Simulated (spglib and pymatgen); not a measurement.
**LuSi: one structure**

```cif
data_Lu4Si4
_chemical_formula_sum 'Lu4 Si4'
_space_group_name_H-M_alt 'Cmcm'
_space_group_IT_number 63
_space_group_name_Hall '-C 2c 2'
_cell_length_a 4.15457
_cell_length_b 10.26065
_cell_length_c 3.74435
_cell_angle_alpha 90.000
_cell_angle_beta 90.000
_cell_angle_gamma 90.000
loop_
_atom_site_label
_atom_site_type_symbol
_atom_site_symmetry_multiplicity
_atom_site_Wyckoff_symbol
_atom_site_fract_x
_atom_site_fract_y
_atom_site_fract_z
_atom_site_occupancy
Lu1 Lu 4 c 0.00000 0.14071 0.25000 1
Si1 Si 4 c 0.00000 0.42160 0.25000 1
```

**Question.** Compute the powder pattern for Co Kα radiation (λ = 1.79026 Å).

**Answer.** Simulated powder pattern, Co Kα, λ = 1.79026 Å (kinematic, ideal powder, no thermal factors, no anomalous dispersion; the 30 strongest lines at most, above 1 %, up to 2θ = 90°):

| 2θ (°) | d (Å) | I/Imax (%) | hkl |
|---|---|---|---|
| 20.10 | 5.130 | 1.6 | (020) |
| 26.88 | 3.851 | 40 | (110) |
| 34.43 | 3.024 | 67 | (021) |
| 38.96 | 2.685 | 100 | (111) |
| 39.63 | 2.641 | 53 | (130) |
| 40.85 | 2.565 | 30 | (040) |
| 49.01 | 2.158 | 29 | (131) |
| 50.05 | 2.116 | 9.8 | (041) |
| 51.05 | 2.077 | 22 | (200) |
| 57.13 | 1.872 | 16 | (002) |
| 63.04 | 1.712 | 26 | (221) |
| 63.13 | 1.710 | 1.5 | (060) |
| 64.23 | 1.684 | 8.6 | (112) |
| 65.65 | 1.651 | 24 | (151) |
| 67.35 | 1.614 | 15 | (240) |
| 70.26 | 1.556 | 9.9 | (061) |
| 71.76 | 1.527 | 20 | (132) |
| 72.59 | 1.512 | 12 | (042) |
| 74.29 | 1.482 | 6.4 | (241) |
| 80.13 | 1.391 | 13 | (202) |
| 80.72 | 1.382 | 12 | (170) |
| 81.42 | 1.372 | 2.3 | (310) |
| 85.37 | 1.320 | 1.4 | (260) |
| 88.00 | 1.289 | 11 | (311) |
| 88.43 | 1.284 | 6.3 | (330) |
| 88.52 | 1.283 | 1.4 | (080) |

Structure: Materials Project mp-1001612, relaxed with DFT. By spglib and pymatgen, symprec 0.01 Å.
